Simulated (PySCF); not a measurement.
Zn(Br)(GeH3) (BrGeH₃Zn), SMILES [GeH3][Zn][Br].

Coordinates come from a ωB97X-D3(BJ)/def2-SVP optimisation. The structure was generated by enumeration; whether it is a known compound was not checked.

Two levels are set side by side: PBE/def2-TZVPD (PySCF) and ωB97X/def2-TZVPD (PySCF). Same geometry, gas phase. Differences are taken from unrounded values.

```csv
quantity,PBE
orbital gap (eV),5.27
highest occupied level (eV),-7.07
lowest empty level (eV),-1.80
dipole moment (D),1.84
mean polarisability (bohr³),90.3
```

Q: These are the PBE values. What does ωB97X give? (An estimate is asked for; the answer gives what the named calculation found.)

A: 
| quantity | ωB97X | PBE minus ωB97X |
|---|---|---|
| orbital gap (eV) | 10.90 | -5.63 |
| highest occupied level (eV) | -10.31 | 3.24 |
| lowest empty level (eV) | 0.59 | -2.39 |
| dipole moment (D) | 1.84 | 0.00 |
| mean polarisability (bohr³) | 84.3 | 6.0 |

PBE's occupied levels lie high since its potential decays too fast outside the molecule; exact exchange lowers them and widens the gap. Loosely held outer electrons make PBE densities more polarisable. Differences between two approximate levels are no errors against the true value.

Rough cost on one machine, each run with all the roots and properties that it gave: ωB97X against PBE within a factor of 2.
